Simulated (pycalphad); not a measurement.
CALPHAD calculation (pycalphad, COST 507 light-alloy database (1999)), 1 atm. These are 1990s assessments: newer ones move some temperatures and phases. The system is extrapolated from its subsystems; higher-order compounds may be missing. Phase fractions are per mole of atoms.

### Question
Give the equilibrium state of Al-5.64Mg-0.45Fe-3.06Cu (at.%) at 650 K.

### Answer
fcc, fraction 0.868, with 3.2 Mg, <0.01 Fe, 0.27 Cu at.%; SPHASE, fraction 0.113, with 25.0 Mg, no Fe, 25.0 Cu at.%; AL13FE4, fraction 0.019, with no Mg, 23.6 Fe, no Cu at.%.

### Question
Give the equilibrium state of Al-5.64Mg-0.45Fe-3.06Cu (at.%) at 900 K.

### Answer
liquid, fraction 0.989, with 5.7 Mg, 0.20 Fe, 3.1 Cu at.%; AL13FE4, fraction 0.011, with no Mg, 23.7 Fe, no Cu at.%.

Database names, with the compositions (at.%) that they take in these runs: AL13FE4: Al 76 Fe 24; SPHASE: Al 50 Mg 25 Cu 25. An entry "none" or "no" means that the model of the phase leaves that element out.
